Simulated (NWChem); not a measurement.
CH$_{4}$ClGaO; SMILES [CH3][Ga]([OH])[Cl]

```xyz
8

Ga    -0.0301    -0.3114     0.0001
Cl     0.1560     1.8437     0.0000
C      1.4912    -1.5154    -0.0001
H      2.1063    -1.3426    -0.8953
H      1.1470    -2.5586     0.0092
H      2.1175    -1.3300     0.8847
O     -1.7081    -0.8957    -0.0001
H     -2.3723    -0.1983    -0.0005
```
Atoms are numbered in this order, from 1.

All runs: NWChem. Pople sets run with spherical d functions. The geometry was optimised at PBE0/def2-SVP.

Question: Among these, which level gives the highest value of “dipole (D)”?
(A) TPSS/3-21G
(B) TPSS/STO-3G
(C) TPSS/6-31G*
(D) TPSS/6-311G**

Answer: B, TPSS/STO-3G. Values: TPSS/6-31G* 1.42; TPSS/6-311G** 1.50; TPSS/3-21G 1.70; TPSS/STO-3G 2.00
